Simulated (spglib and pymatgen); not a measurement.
```
Ba2CdReO6
1.0
    0.00000     4.22856     4.22856
    4.22856     0.00000     4.22856
    4.22856     4.22856     0.00000
Ba Cd Re O
2 1 1 6
Direct
  0.75000   0.75000   0.75000
  0.25000   0.25000   0.25000
  0.00000   0.00000   0.00000
  0.50000   0.50000   0.50000
  0.27049   0.27049   0.72951
  0.72951   0.72951   0.27049
  0.72951   0.27049   0.27049
  0.27049   0.72951   0.72951
  0.27049   0.72951   0.27049
  0.72951   0.27049   0.72951
```

Question: Give the reciprocal lattice vectors (with 2π) and the volume of the Brillouin zone.

Answer: rows in 1/Å:
```
-0.7429   0.7429   0.7429
 0.7429  -0.7429   0.7429
 0.7429   0.7429  -0.7429
```

Zone volume 1.640 Å⁻³.

Question: How many irreducible k-points remain of a Γ-centred 6×6×6 mesh, with time reversal?

Answer: 16 of 216.

The structure is the DFT-relaxed one (GGA, GGA+U or r2SCAN) of Materials Project entry mp-551702. Worked out with spglib and pymatgen to 0.01 Å.
